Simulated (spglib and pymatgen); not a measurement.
```cif
data_CoErGa5
_chemical_formula_sum 'Er1 Ga5 Co1'
_space_group_name_H-M_alt 'P4/mmm'
_space_group_IT_number 123
_space_group_name_Hall '-P 4 2'
_cell_length_a 4.15636
_cell_length_b 4.15636
_cell_length_c 6.71952
_cell_angle_alpha 90.000
_cell_angle_beta 90.000
_cell_angle_gamma 90.000
loop_
_atom_site_label
_atom_site_type_symbol
_atom_site_symmetry_multiplicity
_atom_site_Wyckoff_symbol
_atom_site_fract_x
_atom_site_fract_y
_atom_site_fract_z
_atom_site_occupancy
Er1 Er 1 a 0.00000 0.00000 0.00000 1
Ga1 Ga 4 i 0.00000 0.50000 0.31012 1
Ga2 Ga 1 c 0.50000 0.50000 0.00000 1
Co1 Co 1 b 0.00000 0.00000 0.50000 1
```

Task: List the strongest reflections for Cu Kα1 radiation (λ = 1.54056 Å).

Result: Simulated powder pattern, Cu Kα1, λ = 1.54056 Å (kinematic, ideal powder, no thermal factors, no anomalous dispersion; the 30 strongest lines at most, above 1 %, up to 2θ = 90°):

| 2θ (°) | d (Å) | I/Imax (%) | hkl |
|---|---|---|---|
| 13.16 | 6.720 | 6.2 | (001) |
| 21.36 | 4.156 | 24 | (100) |
| 25.17 | 3.535 | 1.1 | (101) |
| 26.51 | 3.360 | 2.3 | (002) |
| 33.24 | 2.693 | 54 | (111) |
| 34.29 | 2.613 | 15 | (102) |
| 40.23 | 2.240 | 19 | (003) |
| 40.76 | 2.212 | 100 | (112) |
| 43.51 | 2.078 | 55 | (200) |
| 45.66 | 1.985 | 1.5 | (201) |
| 48.96 | 1.859 | 5.5 | (210) |
| 51.24 | 1.781 | 1.3 | (113) |
| 51.68 | 1.767 | 1.6 | (202) |
| 54.58 | 1.680 | 4.1 | (004) |
| 56.54 | 1.626 | 7.0 | (212) |
| 59.28 | 1.557 | 3.0 | (104) |
| 60.74 | 1.523 | 23 | (203) |
| 63.23 | 1.469 | 18 | (220) |
| 63.76 | 1.458 | 8.0 | (114) |
| 72.26 | 1.306 | 6.8 | (204) |
| 73.33 | 1.290 | 11 | (311) |
| 73.94 | 1.281 | 1.6 | (302) |
| 76.35 | 1.246 | 2.9 | (214) |
| 77.65 | 1.229 | 11 | (223) |
| 78.00 | 1.224 | 28 | (312) |
| 78.14 | 1.222 | 11 | (115) |
| 83.86 | 1.153 | 1.1 | (320) |
| 86.91 | 1.120 | 2.4 | (006) |
| 88.28 | 1.106 | 4.1 | (224) |
| 89.89 | 1.090 | 2.0 | (322) |

Coordinates from mp-1025225 of the Materials Project (computed, not measured). (spglib and pymatgen; tolerance 0.01 Å.)
